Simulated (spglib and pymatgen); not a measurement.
Space group Cmcm (No. 63); a = 9.134 Å, b = 12.070 Å, c = 5.464 Å, α = β = γ = 90.00°

```tsv
atom	site	symmetry	x	y	z
Ba	4c	m2m	0.0000	0.3142	0.2500
Fe	8e	2..	0.1388	0.0000	0.0000
Se	4c	m2m	0.0000	0.1337	0.7500
Se	8g	..m	0.2903	0.1197	0.2500
```

Task: Describe the stacking of atomic layers parallel to (100) and the surface mesh of an ideal cut.

Result: Surface mesh 5.464 Å × 12.070 Å, angle 90.0°, area 65.95 Å². The stacking repeats (up to a lateral shift) every 4.567 Å. Layers (atoms within 0.1 Å grouped), per mesh:

```csv
layer,height (Å),atoms,formal charge,gap to next (Å)
1,0.00,Ba2 Se2,0,1.27
2,1.27,Fe2,+4,0.65
3,1.91,Se2,-4,0.74
4,2.65,Se2,-4,0.65
5,3.30,Fe2,+4,1.27
```

With formal charges Ba +2, Fe +2, Se -2: the layers are charged, but a repeat unit that starts at layer 1 has no dipole, Tasker type II (non-polar for that cut).

Coordinates from mp-1102153 of the Materials Project (computed, not measured). (spglib and pymatgen; tolerance 0.01 Å.)
